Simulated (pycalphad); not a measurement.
CALPHAD calculation (pycalphad, COST 507 light-alloy database (1999)), 1 atm. The data set is of 1999 and partly superseded. Diffusion is slow at the low end, where real alloys seldom reach equilibrium.

Problem. How does the equilibrium phase assembly of Cu-0.69Ni (at.%) change on cooling from 1677 °C to 252 °C?

Solution. 
| T (°C) | phases above | phases below |
|---|---|---|
| 1088.9 | LIQUID | FCC_A1 + LIQUID |
| 1087.4 | FCC_A1 + LIQUID | FCC_A1 |
Changes were sought between steps of 75 K, so a narrower field can be missed.

FCC_A1 is fcc.
